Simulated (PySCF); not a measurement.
Gas-phase reaction: Si(OH)4 → SiO2 + 2 H2O

Method: PySCF energies (xtb for GFN2) plus ideal-gas RRHO corrections (1 bar). † marks an energy on the PBE0/def2-TZVP geometry and frequencies; other levels use their own. MP2 and CCSD(T) freeze the core. All species are closed-shell singlets. B3LYP is the form with VWN-RPA correlation. MP2 isn't extrapolated to the basis-set limit; its ΔH°(298 K) is 555.7 kJ in def2-SVP and 566.0 kJ in def2-TZVPP. CCSD(T) isn't extrapolated to the basis-set limit; its ΔH°(298 K) is 558.1 kJ in def2-SVP and 578.2 kJ in def2-TZVPP. The harmonic model lacks anharmonicity and excited electronic states, which grow with temperature; levels with a mode under 35 cm⁻¹ are left out. Internal rotation in Si(OH)4 is treated as a harmonic vibration of one conformer, which makes the entropy rough. Warning, large T1 diagnostic: SiO2 (CCSD(T)/def2-SVP†).

```
level               ΔE electronic, kJ  ΔH°(298 K), kJ  ΔS°(298 K), J/K  ΔG°(2000 K), kJ
------------------  -----------------  --------------  ---------------  ---------------
B3LYP/def2-TZVP†                  568             556              279               42
CCSD(T)/def2-SVP†                 570             558              279               44
GFN2-xTB                          302             292              272             -203
HF/def2-TZVP†                     665             653              279              139
MP2/def2-SVP†                     568             556              279               42
PBE/def2-TZVP†                    541             529              279               15
PBE0/def2-QZVP†                   597             585              279               71
PBE0/def2-TZVP                    602             590              279               77
LDA/def2-TZVP†                    636             624              279              111
ωB97M-V/def2-TZVP†                610             599              279               85
ωB97X-V/def2-TZVP†                617             605              279               92
```
ΔH° is lowest at GFN2-xTB and highest at HF/def2-TZVP†. No reference value is set beside these.
